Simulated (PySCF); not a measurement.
Gas-phase reaction: AlH + 2 CH₄ = AlH(CH₃)₂ + 2 H

Method: PySCF energies plus ideal-gas RRHO corrections (1 bar). † marks an energy on the PBE0/def2-TZVP geometry and frequencies; other levels use their own. CCSD(T) freezes the core. 6-31G* has spherical d functions here. Open shells (unrestricted): H (multiplicity 2); the rest are closed-shell singlets. B3LYP is the form with VWN-RPA correlation. AlH(CH₃)₂: computed as isolated molecules; such fragments, hydroxides, amides, oligomers or adducts are transient or little studied in the gas. CCSD(T) isn't extrapolated to the basis-set limit.

| level | ΔH°(298 K), kJ |
|---|---|
| B3LYP/6-31G* | ___ |
| B3LYP/def2-TZVP† | ___ |
| CCSD(T)/def2-SVP† | 340 |
| CCSD(T)/def2-TZVPP† | 341 |
| M06-2X/def2-TZVP† | 326 |
| PBE/def2-SVP | ___ |
| PBE0/def2-TZVP | ___ |
| LDA/def2-TZVP† | 326 |

Q: Fill in the missing entries.

A: 
- B3LYP/6-31G*, ΔH°(298 K), kJ: 371
- B3LYP/def2-TZVP†, ΔH°(298 K), kJ: 358
- PBE/def2-SVP, ΔH°(298 K), kJ: 311
- PBE0/def2-TZVP, ΔH°(298 K), kJ: 315
